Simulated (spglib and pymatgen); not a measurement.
```
CELL_PARAMETERS angstrom
      7.19543     0.00000     0.00000
      0.00000     7.19543     0.00000
      0.00000     0.00000     3.73709
ATOMIC_POSITIONS crystal
  Dy 0.50000 0.50000 0.00000
  Dy 0.00000 0.00000 0.50000
  Ni 0.41204 0.84626 0.50000
  Ni 0.58796 0.15374 0.50000
  Ni 0.65374 0.91204 0.00000
  Ni 0.34626 0.08796 0.00000
  Ni 0.91204 0.65374 0.00000
  Ni 0.08796 0.34626 0.00000
  Ni 0.15374 0.58796 0.50000
  Ni 0.84626 0.41204 0.50000
  As 0.71847 0.71847 0.50000
  As 0.28153 0.28153 0.50000
  As 0.78153 0.21847 0.00000
  As 0.21847 0.78153 0.00000
```

### Question
Compute the reciprocal basis b1, b2, b3 (a_i·b_j = 2π δ_ij).

### Answer
rows in 1/Å:
```
0.8732  0.0000  0.0000
0.0000  0.8732  0.0000
0.0000  0.0000  1.6813
```

Zone volume 1.282 Å⁻³.

### Question
How many irreducible k-points remain of a Γ-centred 5×5×9 mesh, with time reversal?

### Answer
30 of 225.

The structure is the DFT-relaxed one (GGA, GGA+U or r2SCAN) of Materials Project entry mp-11340. By spglib and pymatgen, symprec 0.01 Å.
